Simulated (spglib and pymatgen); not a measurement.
Input:

```
CELL_PARAMETERS angstrom
      5.59987     0.00000     0.00000
      0.00000     5.59987     0.00000
      0.00000     0.00000     5.95287
ATOMIC_POSITIONS crystal
  Mn 0.50000 0.50000 0.00000
  Mn 0.00000 0.00000 0.50000
  B  0.25159 0.24841 0.25000
  B  0.24841 0.74841 0.75000
  B  0.74841 0.75159 0.25000
  B  0.75159 0.25159 0.75000
  H  0.46570 0.28092 0.28617
  H  0.28092 0.53430 0.71383
  H  0.53430 0.71908 0.28617
  H  0.71908 0.46570 0.71383
  H  0.03430 0.78092 0.78617
  H  0.21908 0.03430 0.21383
  H  0.96570 0.21908 0.78617
  H  0.78092 0.96570 0.21383
  H  0.67508 0.13972 0.58679
  H  0.13972 0.32492 0.41321
  H  0.32492 0.86028 0.58679
  H  0.86028 0.67508 0.41321
  H  0.82492 0.63972 0.08679
  H  0.36028 0.82492 0.91321
  H  0.17508 0.36028 0.08679
  H  0.63972 0.17508 0.91321
```

**Question.** Reduce this cell to its standard setting and name the space group.

**Answer.** Tetragonal, point group -42m, Pearson symbol tP22; the primitive cell holds 22 atoms. Sites, in one of the equivalent choices of origin:

Space group P-4n2 (No. 118); a = 5.5999 Å, b = 5.5999 Å, c = 5.9529 Å, α = 90.00°, β = 90.00°, γ = 90.00°

```csv
atom,site,symmetry,x,y,z
Mn,2b,-4..,0.0000,0.0000,0.5000
B,4f,..2,0.2516,0.2484,0.2500
H,8i,1,0.2191,0.0343,0.2138
H,8i,1,0.1751,0.3603,0.0868
```

The structure is the DFT-relaxed one (GGA, GGA+U or r2SCAN) of Materials Project entry mp-1190456. Worked out with spglib and pymatgen to 0.01 Å.
